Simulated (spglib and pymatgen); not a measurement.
Space group P4/nmm, origin choice 1 (No. 129); a = 4.220 Å, b = 4.220 Å, c = 9.299 Å, α = 90.00°, β = 90.00°, γ = 90.00°

```tsv
atom	site	symmetry	x	y	z
Ce	2c	4mm	0.5000	0.0000	0.2541
Ni	2c	4mm	0.0000	0.5000	0.1157
Ni	2b	-4m2	0.5000	0.5000	0.5000
As	2c	4mm	0.0000	0.5000	0.3708
As	2a	-4m2	0.0000	0.0000	0.0000
```

Task: What layers does a cut along (110) meet, and what is the surface unit cell?

Result: Surface mesh 5.968 Å × 9.299 Å, angle 90.0°, area 55.50 Å². The stacking repeats (up to a lateral shift) every 2.984 Å. Layers (atoms within 0.1 Å grouped), per mesh:

| layer | height (Å) | atoms | gap to next (Å) |
|---|---|---|---|
| 1 | 0.00 | As2 Ce2 Ni2 | 1.49 |
| 2 | 1.49 | As2 Ni2 | 1.49 |

Coordinates from mp-610645 of the Materials Project (computed, not measured). By spglib and pymatgen, symprec 0.01 Å.
